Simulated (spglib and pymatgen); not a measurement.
**CrNiAs in P-62m**

Space group P-62m (No. 189); a = 6.2053 Å, b = 6.2053 Å, c = 3.6436 Å, α = 90.00°, β = 90.00°, γ = 120.00°

| atom | site | symmetry | x | y | z |
|---|---|---|---|---|---|
| Cr | 3g | m2m | 0.4069 | 0.4069 | 0.5000 |
| Ni | 3f | m2m | 0.0000 | 0.2536 | 0.0000 |
| As | 2c | -6.. | 0.3333 | 0.6667 | 0.0000 |
| As | 1b | -62m | 0.0000 | 0.0000 | 0.5000 |

Do the factor-group analysis of the Γ-point phonons.

Point group -6m2, 9 atoms in the primitive cell, 27 modes. Γ = 2A1' + 2A2' + 7E' + A1'' + 4A2'' + 2E''. Acoustic: E' + A2''. IR active: 6E' + 3A2''. Raman active: 2A1' + 6E' + 2E''. Silent: 2A2' + A1''. (Labels as in phonopy's character tables, standard setting.)

State what symmetry allows for the dielectric, piezoelectric and elastic tensors.


```
Item                                                                                   Result
------------------------  -------------------------------------------------------------------
Point group                                                                              -6m2
Centre of inversion                                                                        no
Chiral (Sohncke) group                                                                     no
Spontaneous polarisation                                                            forbidden
Dielectric tensor                                       2 independent; non-zero ε11, ε22, ε33
Piezoelectric tensor                                    1 independent; non-zero d11, d12, d26
Elastic tensor            5 independent; non-zero C11, C12, C13, C22, C23, C33, C44, C55, C66
```

(Cartesian frame: a along x, b in the xy plane; Voigt indices.)

The structure is the DFT-relaxed one (GGA, GGA+U or r2SCAN) of Materials Project entry mp-4989. Worked out with spglib and pymatgen to 0.01 Å.
